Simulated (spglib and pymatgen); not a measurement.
## LaZn5 in P6/mmm

```cif
data_LaZn5
_chemical_formula_sum 'La1 Zn5'
_space_group_name_H-M_alt 'P6/mmm'
_space_group_IT_number 191
_space_group_name_Hall '-P 6 2'
_cell_length_a 5.40450
_cell_length_b 5.40450
_cell_length_c 4.23848
_cell_angle_alpha 90.000
_cell_angle_beta 90.000
_cell_angle_gamma 120.000
loop_
_atom_site_label
_atom_site_type_symbol
_atom_site_symmetry_multiplicity
_atom_site_Wyckoff_symbol
_atom_site_fract_x
_atom_site_fract_y
_atom_site_fract_z
_atom_site_occupancy
La1 La 1 a 0.00000 0.00000 0.00000 1
Zn1 Zn 3 g 0.50000 0.50000 0.50000 1
Zn2 Zn 2 c 0.33333 0.66667 0.00000 1
```

Problem. Describe the stacking of atomic layers parallel to (100) and the surface mesh of an ideal cut.

Solution. Surface mesh 4.238 Å × 5.404 Å, angle 90.0°, area 22.91 Å². The stacking repeats (up to a lateral shift) every 4.680 Å. Layers (atoms within 0.1 Å grouped), per mesh:

```csv
layer,height (Å),atoms,gap to next (Å)
1,0.00,Zn,0.78
2,0.78,Zn2,0.78
3,1.56,Zn,1.56
4,3.12,La Zn,1.56
```

Coordinates from mp-2424 of the Materials Project (computed, not measured). (spglib and pymatgen; tolerance 0.01 Å.)
